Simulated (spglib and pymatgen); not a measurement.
Space group Immm (No. 71); a = 4.2715 Å, b = 5.5957 Å, c = 8.2928 Å, α = β = γ = 90.00°

| atom | site | symmetry | x | y | z |
|---|---|---|---|---|---|
| Y | 4j | mm2 | 0.0000 | 0.5000 | 0.2032 |
| Ni | 4h | m2m | 0.0000 | 0.2118 | 0.5000 |
| Sn | 2a | mmm | 0.0000 | 0.0000 | 0.0000 |

All Ni atoms are moved by 0.15 Å along [110], the rest is kept.

### Question
What space group results, and how do the sites split?

### Answer
Monoclinic, point group m (order 2, from 8), Pearson symbol mS10. Sites in one of the equivalent settings:

Space group Cm (No. 8); a = 7.0397 Å, b = 8.2928 Å, c = 4.2715 Å, α = 90.00°, β = 127.36°, γ = 90.00°

```csv
atom,site,symmetry,x,y,z
Y,4b,1,0.5000,0.2032,0.5000
Ni,2a,m,0.2669,0.0000,0.7882
Ni,2a,m,0.1905,0.5000,0.2118
Sn,2a,m,0.0000,0.0000,0.0000
```

Coordinates from mp-1068331 of the Materials Project (computed, not measured). Analysis: spglib and pymatgen, 0.01 Å.
